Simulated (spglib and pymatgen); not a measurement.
# CePt₂Au₃ in Imm2

Space group Imm2 (No. 44); a = 5.455 Å, b = 5.513 Å, c = 7.664 Å, α = β = γ = 90.00°

```tsv
atom	site	symmetry	x	y	z
Ce	2a	mm2	0.0000	0.0000	0.9938
Pt	4d	m..	0.0000	0.2492	0.6257
Au	4c	.m.	0.2487	0.0000	0.3770
Au	2b	mm2	0.0000	0.5000	0.2509
```

Task: Describe the stacking of atomic layers parallel to (010) and the surface mesh of an ideal cut.

Result: Surface mesh 5.455 Å × 7.664 Å, angle 90.0°, area 41.80 Å². The stacking repeats (up to a lateral shift) every 2.756 Å. Layers (atoms within 0.1 Å grouped), per mesh:

| layer | height (Å) | atoms | gap to next (Å) |
|---|---|---|---|
| 1 | 0.00 | Pt2 | 1.38 |
| 2 | 1.38 | Au3 Ce | 1.38 |

The structure is the DFT-relaxed one (GGA, GGA+U or r2SCAN) of Materials Project entry mp-1226653. Analysis: spglib and pymatgen, 0.01 Å.
